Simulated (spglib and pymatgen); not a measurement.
Cr2WO6: tetragonal, a = 4.5924 Å, b = 4.5924 Å, c = 8.8581 Å, α = 90.00°, β = 90.00°, γ = 90.00°.

Problem. Compute d for (323) and (120) and their interplanar angle.

Solution. d(323) = 1.170 Å, d(120) = 2.054 Å, angle between normals 37.1°; both lie in the zone [-6 3 4].

Problem. Compute d for (-1 2 1) and (221) and their interplanar angle.

Solution. d(-1 2 1) = 2.001 Å, d(221) = 1.597 Å, angle between normals 69.9°; both lie in the zone [0 1 -2].

Problem. Give the spacings of the planes (-2 3 0) and (312) and the angle between them.

Solution. d(-2 3 0) = 1.274 Å, d(312) = 1.380 Å, angle between normals 104.5°; both lie in the zone [6 4 -11].

Structure: Materials Project mp-19894, relaxed with DFT. Analysis: spglib and pymatgen, 0.01 Å.
